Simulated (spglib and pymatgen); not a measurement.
# SrCrF$_{4}$: one structure

The cell below is in an arbitrary setting: basis, origin, orientation and order of atoms are not standard.

```
SrCrF4
1.0
   -6.07630    -2.93105     0.46253
   -7.25778    -4.00253     7.03387
    3.08412     6.69562    -9.80791
Cr F Sr
2 8 2
Direct
  0.87358   0.75628   0.25120
  0.87358   0.25628   0.25120
  0.22464   0.45474   0.25120
  0.22464   0.60368   0.90014
  0.52252   0.90888   0.60226
  0.52252   0.80580   0.25120
  0.22464   0.70676   0.25120
  0.52252   0.05782   0.25120
  0.52252   0.65686   0.60226
  0.22464   0.85570   0.90014
  0.87358   0.50628   0.75120
  0.87358   0.00628   0.75120
```

Problem. Find the space group, the conventional cell and the occupied Wyckoff positions.

Solution. Tetragonal, point group 4/mmm, Pearson symbol tI24; the primitive cell holds 12 atoms. Sites, in one of the equivalent choices of origin:

Space group I4/mcm (No. 140); a = b = 5.6892 Å, c = 10.8706 Å, α = β = γ = 90.00°

```tsv
atom	site	symmetry	x	y	z
Sr	4a	422	0.0000	0.0000	0.2500
Cr	4d	m.mm	0.0000	0.5000	0.0000
F	16l	..m	0.3245	0.1755	0.1260
```

Structure: Materials Project mp-558281, relaxed with DFT. Worked out with spglib and pymatgen to 0.01 Å.
